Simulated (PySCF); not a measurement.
Gas-phase reaction: 3 H3SiGeH3 ⇌ Ge3H8 + 4 H + c-Si3H6

Method: PySCF energies plus ideal-gas RRHO corrections (1 bar). † marks an energy on the PBE0/def2-TZVP geometry and frequencies; other levels use their own. MP2 freezes the core. Open shells (unrestricted): H (multiplicity 2); the rest are closed-shell singlets. Ge: all electrons, no relativistic terms. c-Si3H6: computed as isolated molecules; such fragments, hydroxides, amides, oligomers or adducts are transient or little studied in the gas. MP2 isn't extrapolated to the basis-set limit; its ΔH°(298 K) is 931.4 kJ in def2-SVP and 956.4 kJ in def2-TZVPP. The harmonic model lacks anharmonicity and excited electronic states, which grow with temperature; levels with a mode under 35 cm⁻¹ are left out. Internal rotation in H3SiGeH3, Ge3H8 is treated as a harmonic vibration of one conformer, which makes the entropy rough.

```tsv
level	ΔE electronic, kJ	ΔH°(298 K), kJ	ΔS°(298 K), J/K	ΔG°(2000 K), kJ
BLYP/def2-TZVP†	1072	1010	275	369
HF/def2-TZVP†	920	859	275	218
MP2/def2-TZVPP†	1018	956	275	315
PBE/def2-TZVP†	1008	946	275	305
PBE0/def2-QZVP†	1025	963	275	322
PBE0/def2-SVP†	1018	957	275	316
PBE0/def2-TZVP	1022	960	275	319
r2SCAN/def2-TZVP†	1041	979	275	338
ωB97M-V/def2-TZVP†	1071	1009	275	368
ωB97X-V/def2-TZVP†	1067	1005	275	364
```
ΔH° is lowest at HF/def2-TZVP† and highest at BLYP/def2-TZVP†. No reference value is set beside these.
